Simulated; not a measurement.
Space group F-43m (No. 216); a = b = c = 4.564 Å, α = β = γ = 90.00°

| atom | site | symmetry | x | y | z |
|---|---|---|---|---|---|
| O | 4d | -43m | 0.7500 | 0.7500 | 0.7500 |
| Mg | 4a | -43m | 0.0000 | 0.0000 | 0.0000 |

The cell is strained by -3 % along [010]; perpendicular directions and fractional coordinates are kept.

Task: Which space group has the crystal after this change?

Result: Tetragonal, point group -42m (order 8, from 24), Pearson symbol tI4. Sites in one of the equivalent settings:

Space group I-4m2 (No. 119); a = b = 3.227 Å, c = 4.427 Å, α = β = γ = 90.00°

| atom | site | symmetry | x | y | z |
|---|---|---|---|---|---|
| O | 2d | -4m2 | 0.5000 | 0.0000 | 0.2500 |
| Mg | 2a | -4m2 | 0.0000 | 0.0000 | 0.0000 |

The structure was relaxed: HSE06, not spin-polarised, no dispersion term. These elements were put into this structure type; it need not be a real phase. Analysis: spglib and pymatgen, 0.01 Å.
